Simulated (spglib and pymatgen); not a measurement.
Space group R-3m, hexagonal axes (No. 166); a = 3.4535 Å, b = 3.4535 Å, c = 18.3067 Å, α = 90.00°, β = 90.00°, γ = 120.00°

| atom | site | symmetry | x | y | z |
|---|---|---|---|---|---|
| K | 3b | -3m | 0.0000 | 0.0000 | 0.5000 |
| Tl | 3a | -3m | 0.0000 | 0.0000 | 0.0000 |
| O | 6c | 3m | 0.0000 | 0.0000 | 0.2679 |

In the conventional cell, repeated periodically, the Tl atom at (0.0000, 0.0000, 0.0000) of the first cell is removed; no atom relaxes.

**Question.** Give the symmetry of the changed crystal and its independent sites.

**Answer.** Trigonal, point group -3m (order 12, from 12), Pearson symbol hP11. Geometry alone; nothing is said of energy. Sites in one of the equivalent settings:

Space group P-3m1 (No. 164); a = b = 3.4535 Å, c = 18.3067 Å, α = β = 90.00°, γ = 120.00°

```
atom  site  symmetry       x       y       z
----  ----  --------  ------  ------  ------
K       2d       3m.  0.3333  0.6667  0.1667
O       2c       3m.  0.0000  0.0000  0.2679
O       2d       3m.  0.6667  0.3333  0.0654
Tl      2d       3m.  0.6667  0.3333  0.3333
K       1b      -3m.  0.0000  0.0000  0.5000
O       2d       3m.  0.3333  0.6667  0.3987
```

Structure: Materials Project mp-8175, relaxed with DFT. Worked out with spglib and pymatgen to 0.01 Å.
